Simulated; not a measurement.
## Convergence study of shifted k-point meshes for Cs2O2 (Imm2, 4 atoms in the cell)

```
Cs2O2
1.0
   -2.15602     3.20259     3.75994
    2.15602    -3.20259     3.75994
    2.15602     3.20259    -3.75994
Cs O
2 2
Cartesian
  0.00000   0.00000   1.95674
  0.00000   0.00000   5.61313
  0.00000   3.95328   0.00000
  0.00000   2.45190   0.00000
```

Level of theory: PBEsol, default PAW files made with PBE (plane waves).

Base settings: basis.ecutwfc = 420 eV; kpoints.mp_grid.grid = 7 7 7; hamiltonian.xc = pbesol; hamiltonian.pseudopotentials = {kind: paw} (the program's default PAW files); scf.occupations.method = fixed.

In this ladder: kpoints.mp_grid.shift = 0.5 0.5 0.5.

Shifted meshes do not hold Γ, so a gap read on them misses any band edge there.

Only quantities that move along the ladder and can be compared are tabulated.

The count of work is k-points × plane waves × bands × iterations; it is no time. Core times come from one kind of shared machine, to one figure; runs under 30 s give none.

The starting cell comes from a database of computed structures (which also holds hypothetical and non-ambient phases and stackings), without a prior relaxation at this level. Its lattice was rescaled by up to half a per cent. One atom was moved a little off its site on purpose. The program's pressure includes its estimate of the finite-basis (Pulay) stress.

| kpoints.mp_grid.grid | free energy less the last step's (meV/atom) | pressure (GPa) | largest difference of a force vector from the last step's (eV/Å) | gap on the mesh (eV) | count of work / last | core time / last (rough) |
|---|---|---|---|---|---|---|
| 2 2 2 | 2.29 | -0.79 | 0.031 | 2.439 | 0.0034 | – |
| 3 3 3 | -0.05 | -0.87 | 0.001 | 1.996 | 0.0069 | – |
| 4 4 4 | 0.06 | -0.87 | 0.000 | 1.848 | 0.015 | – |
| 5 5 5 | -0.01 | -0.87 | 0.000 | 1.795 | 0.023 | – |
| 6 6 6 | -0.01 | -0.87 | 0.000 | 1.778 | 0.039 | – |
| 7 7 7 | 0.00 | -0.87 | 0.000 | 1.774 | 0.055 | – |
| 8 8 8 | 0.00 | -0.87 | 0.000 | 1.776 | 0.081 | – |
| 9 9 9 | 0.00 | -0.87 | 0.000 | 1.781 | 0.11 | – |
| 10 10 10 | 0.00 | -0.87 | 0.000 | 1.777 | 0.15 | – |
| 11 11 11 | -0.01 | -0.87 | 0.000 | 1.752 | 0.19 | 0.2 |
| 12 12 12 | 0.00 | -0.87 | 0.000 | 1.736 | 0.24 | 0.2 |
| 13 13 13 | -0.01 | -0.87 | 0.000 | 1.727 | 0.29 | 0.3 |
| 15 15 15 | 0.00 | -0.87 | 0.000 | 1.720 | 0.44 | 0.4 |
| 16 16 16 | 0.00 | -0.87 | 0.000 | 1.720 | 0.53 | 0.5 |
| 18 18 18 | 0.00 | -0.87 | 0.000 | 1.724 | 0.74 | 0.7 |
| 20 20 20 | 0.00 | -0.87 | 0.000 | 1.726 | 1.0 | 1 |

Coarsest kpoints.mp_grid.grid that holds the forces within 0.005 eV/Å of the last step, with all finer ones: 3 3 3, at 0.0069 of the last step's count of work; the step before is off by 0.031 eV/Å.

Coarsest kpoints.mp_grid.grid that holds the free energy within 1 meV/atom of the last step, with all finer ones: 3 3 3, at 0.0069 of the last step's count of work; the step before is off by 2.3 meV/atom.

Coarsest kpoints.mp_grid.grid that holds the pressure within 0.05 GPa of the last step, with all finer ones: 3 3 3, at 0.0069 of the last step's count of work; the step before is off by 0.08 GPa.

Keys are those of the program.
